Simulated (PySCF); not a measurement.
Gas-phase reaction: CrO2F2 + 2 HO2 = CrO3 + O3 + 2 HF

Method: PySCF energies (xtb for GFN2) plus ideal-gas RRHO corrections (1 bar). S°(298 K) at PBE0/def2-TZVP differs from the NASA 1993 table for CrO3 (+11 J/mol/K); whether the harmonic model or the table's entry is off was not settled. † marks an energy on the PBE0/def2-TZVP geometry and frequencies; other levels use their own. MP2 and CCSD(T) freeze the core. 6-31G* has spherical d functions here. Open shells (unrestricted): HO2 (multiplicity 2); the rest are closed-shell singlets. GFN2 has no spin-polarisation term. B3LYP is the form with VWN-RPA correlation. MP2 isn't extrapolated to the basis-set limit; its ΔH°(298 K) is 107.6 kJ in def2-SVP and 35.1 kJ in def2-TZVPP. CCSD(T) isn't extrapolated to the basis-set limit; its ΔH°(298 K) is 145.7 kJ in def2-SVP and 135.2 kJ in def2-TZVPP. The harmonic model lacks anharmonicity and excited electronic states, which grow with temperature; levels with a mode under 35 cm⁻¹ are left out. Strong static correlation: CrO3, O3. Warning, large T1 diagnostic: CrO2F2, CrO3, O3 (CCSD(T)/def2-TZVPP†).

```json
[
 {"level": "B3LYP/def2-TZVP†", "ΔE electronic, kJ": "210", "ΔH°(298 K), kJ": "202", "ΔS°(298 K), J/K": "102", "ΔG°(2500 K), kJ": "-53"},
 {"level": "BLYP/def2-TZVP†", "ΔE electronic, kJ": "172", "ΔH°(298 K), kJ": "164", "ΔS°(298 K), J/K": "102", "ΔG°(2500 K), kJ": "-91"},
 {"level": "CCSD(T)/def2-TZVPP†", "ΔE electronic, kJ": "143", "ΔH°(298 K), kJ": "135", "ΔS°(298 K), J/K": "102", "ΔG°(2500 K), kJ": "-120"},
 {"level": "GFN2-xTB", "ΔE electronic, kJ": "367", "ΔH°(298 K), kJ": "361", "ΔS°(298 K), J/K": "97", "ΔG°(2500 K), kJ": "124"},
 {"level": "HF/6-31G*", "ΔE electronic, kJ": "502", "ΔH°(298 K), kJ": "490", "ΔS°(298 K), J/K": "108", "ΔG°(2500 K), kJ": "215"},
 {"level": "M06-2X/def2-TZVP†", "ΔE electronic, kJ": "222", "ΔH°(298 K), kJ": "215", "ΔS°(298 K), J/K": "102", "ΔG°(2500 K), kJ": "-41"},
 {"level": "MP2/def2-TZVPP†", "ΔE electronic, kJ": "43", "ΔH°(298 K), kJ": "35", "ΔS°(298 K), J/K": "102", "ΔG°(2500 K), kJ": "-220"},
 {"level": "PBE0/def2-TZVP", "ΔE electronic, kJ": "216", "ΔH°(298 K), kJ": "209", "ΔS°(298 K), J/K": "102", "ΔG°(2500 K), kJ": "-47"},
 {"level": "r2SCAN/def2-TZVP†", "ΔE electronic, kJ": "215", "ΔH°(298 K), kJ": "207", "ΔS°(298 K), J/K": "102", "ΔG°(2500 K), kJ": "-48"},
 {"level": "ωB97M-V/def2-TZVP†", "ΔE electronic, kJ": "217", "ΔH°(298 K), kJ": "209", "ΔS°(298 K), J/K": "102", "ΔG°(2500 K), kJ": "-46"}
]
```
ΔH° is lowest at MP2/def2-TZVPP† and highest at HF/6-31G*. No reference value is set beside these.
